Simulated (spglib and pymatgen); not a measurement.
An unreduced description of a crystal follows.

```
CELL_PARAMETERS angstrom
     -1.85656    -0.62797    -3.51993
     -0.15830     9.64351     2.97425
      1.44928    -4.70016    -4.53707
ATOMIC_POSITIONS crystal
  Al 0.34471 0.35249 0.76014
  Cu 0.01230 0.52008 0.76014
  Cu 0.67804 0.68582 0.76014
  Cu 0.01230 0.01732 0.25738
  Cu 0.50954 0.52008 0.26290
  Pr 0.01138 0.01916 0.76014
```

Q: Determine the space group and list the independent atoms.

A: Hexagonal, point group -6m2, Pearson symbol hP6; the primitive cell holds 6 atoms. Sites, in one of the equivalent choices of origin:

Space group P-6m2 (No. 187); a = 5.3428 Å, b = 5.3428 Å, c = 4.0288 Å, α = 90.00°, β = 90.00°, γ = 120.00°

```csv
atom,site,symmetry,x,y,z
Pr,1a,-6m2,0.0000,0.0000,0.0000
Al,1c,-6m2,0.3333,0.6667,0.0000
Cu,1e,-6m2,0.6667,0.3333,0.0000
Cu,3k,mm2,0.5009,0.0018,0.5000
```

Coordinates from mp-1219691 of the Materials Project (computed, not measured). By spglib and pymatgen, symprec 0.01 Å.
